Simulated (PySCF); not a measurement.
Gas-phase reaction: NH3 + SiH4 + 4 CH ⇌ HSiNH2 + C4H8 (trans-2-butene)

Energies from PySCF (xtb for GFN2), thermal terms from the rigid-rotor harmonic-oscillator model, ideal gas at 1 bar. † marks an energy on the PBE0/def2-TZVP geometry and frequencies; other levels use their own. Open shells (unrestricted): CH (multiplicity 2); the rest are closed-shell singlets. GFN2 has no spin-polarisation term. Spin-orbit splitting is ignored; it lowers the true energy and changes the entropy of CH. B3LYP is the form with VWN-RPA correlation. HSiNH2: computed as isolated molecules; such fragments, hydroxides, amides, oligomers or adducts are transient or little studied in the gas. Warning, spin contamination: CH (B3LYP/def2-TZVP†, r2SCAN/def2-TZVP†, LDA/def2-TZVP†).

B3LYP/def2-TZVP† gives ΔH°(298 K) = -2226 kJ.

Problem. What do r2SCAN/def2-TZVP†, LDA/def2-TZVP†, GFN2-xTB give?

Solution. r2SCAN/def2-TZVP†: -2300 kJ; LDA/def2-TZVP†: -2717 kJ; GFN2-xTB: -2601 kJ. For scale, ΔH°(298 K) is -2226 kJ at this level, -2285 kJ at ωB97M-V/def2-TZVP†, and runs from -2717 to -2212 kJ over the 14 levels computed.
